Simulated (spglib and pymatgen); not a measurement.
```cif
data_Mn12O24Rb2
_chemical_formula_sum 'Rb2 Mn12 O24'
_space_group_name_H-M_alt 'P-1'
_space_group_IT_number 2
_space_group_name_Hall '-P 1'
_cell_length_a 7.12098
_cell_length_b 8.21317
_cell_length_c 8.21381
_cell_angle_alpha 116.692
_cell_angle_beta 95.891
_cell_angle_gamma 96.266
loop_
_space_group_symop_operation_xyz
  'x, y, z'
  '-x, -y, -z'
loop_
_atom_site_label
_atom_site_type_symbol
_atom_site_symmetry_multiplicity
_atom_site_Wyckoff_symbol
_atom_site_fract_x
_atom_site_fract_y
_atom_site_fract_z
_atom_site_occupancy
Rb1 Rb 2 i 0.50060 0.29790 0.29820 1
Mn1 Mn 2 i 0.01420 0.01100 0.82800 1
Mn2 Mn 2 i 0.31720 0.06020 0.54580 1
Mn3 Mn 2 i 0.01200 0.67660 0.49410 1
Mn4 Mn 2 i 0.68290 0.60670 0.12120 1
Mn5 Mn 2 i 0.31710 0.72660 0.21240 1
Mn6 Mn 2 i 0.01320 0.34310 0.16040 1
O1 O 2 i 0.13870 0.13130 0.08040 1
O2 O 2 i 0.45110 0.31320 0.67090 1
O3 O 2 i 0.20330 0.14050 0.76020 1
O4 O 2 i 0.12670 0.12530 0.41580 1
O5 O 2 i 0.86240 0.20210 0.25250 1
O6 O 2 i 0.54820 0.02350 0.66100 1
O7 O 2 i 0.20510 0.80650 0.42990 1
O8 O 2 i 0.12300 0.78970 0.08420 1
O9 O 2 i 0.12600 0.45960 0.75060 1
O10 O 2 i 0.14150 0.46630 0.41550 1
O11 O 2 i 0.20630 0.47200 0.09580 1
O12 O 2 i 0.45180 0.64490 0.00710 1
```

**Question.** How many optical modes are there at Γ, of which symmetry, and which show in IR and Raman spectra?

**Answer.** Point group -1, 38 atoms in the primitive cell, 114 modes. Γ = 57Ag + 57Au. Acoustic: 3Au. IR active: 54Au. Raman active: 57Ag. Silent: none. (Labels as in phonopy's character tables, standard setting.)

**Question.** Which tensor components does the point group allow?

**Answer.** 
```
Property                                                                                                                                             Value
------------------------  --------------------------------------------------------------------------------------------------------------------------------
Point group                                                                                                                                             -1
Centre of inversion                                                                                                                                    yes
Chiral (Sohncke) group                                                                                                                                  no
Spontaneous polarisation                                                                                                                         forbidden
Dielectric tensor                                                                                     6 independent; non-zero ε11, ε22, ε33, ε23, ε13, ε12
Piezoelectric tensor                                                                                                                              all zero
Elastic tensor            21 independent; non-zero C11, C12, C13, C14, C15, C16, C22, C23, C24, C25, C26, C33, C34, C35, C36, C44, C45, C46, C55, C56, C66
```

(Cartesian frame: a along x, b in the xy plane; Voigt indices.)

The structure is the DFT-relaxed one (GGA, GGA+U or r2SCAN) of Materials Project entry mp-1173584. Worked out with spglib and pymatgen to 0.01 Å.
